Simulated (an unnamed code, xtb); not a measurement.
One start, two levels: C4B2, start arrangement: planar ring, atoms in the order C-C-C-B-C-B.

```xyz
6

C     -0.0807     1.1254    -1.0330
C     -1.2984     0.7910    -0.1695
C     -1.2176    -0.3345     0.8635
B      0.0807    -1.1254     1.0330
C      1.2984    -0.7910     0.1695
B      1.2176     0.3345    -0.8635
```
Charge 0, spin multiplicity 1.

With GFN2-xTB (xtb) the first stationary point (minimum) lies 335.4 kJ/mol below the start; the network of the start is kept, and the end is planar, 6 bonds (2 B with 2 neighbours, 4 C with 2 neighbours); point group C2v.

Task: What does PBE0-D3(BJ)/def2-TZVP, restricted in the unnamed code give from the same start?

Result: A different structure: the first stationary point (minimum) lies 525.8 kJ/mol below the start; the atoms rearrange to a network that is three-dimensional, 7 bonds (2 B with 3 neighbours, 4 C with 2 neighbours); point group Cs.
Distances (Å): C1–C2 1.320, C1–B6 1.569, C2–C3 1.320, C3–B4 1.569, B4–C5 1.388, B4–B6 1.771, C5–B6 1.388; angles (°): C2–C1–B6 90.4, C1–C2–C3 132.0, C2–C3–B4 90.4, C3–B4–C5 152.0, C3–B4–B6 101.8, C5–B4–B6 50.3, B4–C5–B6 79.3, C1–B6–B4 101.8, C1–B6–C5 152.0, B4–B6–C5 50.3. The multiplicity was held at 1; other spin states were not compared, and one may lie lower.
PBE0-D3(BJ): Another start of this set ends 116.3 kJ/mol lower at this level (planar, 9 bonds (1 B with 3 neighbours, 1 B with 5 neighbours, 2 C with 2 neighbours, 2 C with 3 neighbours); C2v).
PBE0-D3(BJ): The run left the plane of its flat start without a push: numerical noise or an electronic solution of lower symmetry broke it. Bonds are judged by distance (1.2 times the sum of covalent radii, 1.32 for bridging hydrogen, 1.5 where pieces are held stiffly; atoms across a flat four-ring of two O, N, S or halogen bridges, and doubly bridged s-block atoms, are not joined).
